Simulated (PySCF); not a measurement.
Molecule: C$_{2}$HN$_{2}$, net charge 1, singlet state. It need not be the lowest isomer of its formula. 
Structure (B3LYP-D3(BJ)/def2-TZVP (unnamed code) minimum search):
SMILES: N#CC#[NH+]
```xyz
5

N      0.0000     0.0000    -1.7202
C      0.0000     0.0000    -0.5819
C      0.0000     0.0000     0.7831
N      0.0000     0.0000     1.9386
H      0.0000     0.0000    -2.7359
```
Charge +1, spin multiplicity 1.

Dispersion corrections to the total energy (kcal/mol) from the dftd3 and dftd4 libraries through PySCF: D3(BJ) without and D4 with the three-body term, each with the damping fitted for the functional named.

```tsv
functional	D3(BJ)	D4
TPSS	[?]	-1.81
PW6B95	-0.82	[?]
B3LYP	-3.03	-2.15
B2PLYP	-1.38	-0.93
PBE0	-1.47	-1.11
B2GP-PLYP	-1.05	-0.55
LC-wPBE	-1.59	[?]
```

Q: Some entries are withheld; supply them.

A: 
- TPSS, D3(BJ): -2.17
- PW6B95, D4: -1.21
- LC-wPBE, D4: -1.48
